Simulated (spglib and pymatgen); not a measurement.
Space group Fm-3m (No. 225); a = b = c = 12.5668 Å, α = β = γ = 90.00°

```csv
atom,site,symmetry,x,y,z
K,4b,m-3m,0.5000,0.5000,0.5000
Cs,8c,-43m,0.2500,0.2500,0.2500
As,4a,m-3m,0.0000,0.0000,0.0000
I,24e,4m.m,0.0000,0.0000,0.2293
```

**Question.** What layers does a cut along (001) meet, and what is the surface unit cell?

**Answer.** Surface mesh 8.886 Å × 8.886 Å, angle 90.0°, area 78.96 Å². The stacking repeats (up to a lateral shift) every 6.283 Å. Layers (atoms within 0.1 Å grouped), per mesh:

| layer | height (Å) | atoms | formal charge | gap to next (Å) |
|---|---|---|---|---|
| 1 | 0.00 | I | -1 | 0.26 |
| 2 | 0.26 | Cs2 | +2 | 0.26 |
| 3 | 0.52 | I | -1 | 2.88 |
| 4 | 3.40 | As I4 K | 0 | 2.88 |

With formal charges Cs +1, K +1, As +3, I -1: the layers are charged, but a repeat unit that starts at layer 1 has no dipole, Tasker type II (non-polar for that cut).

Structure: Materials Project mp-1112793, relaxed with DFT. (spglib and pymatgen; tolerance 0.01 Å.)
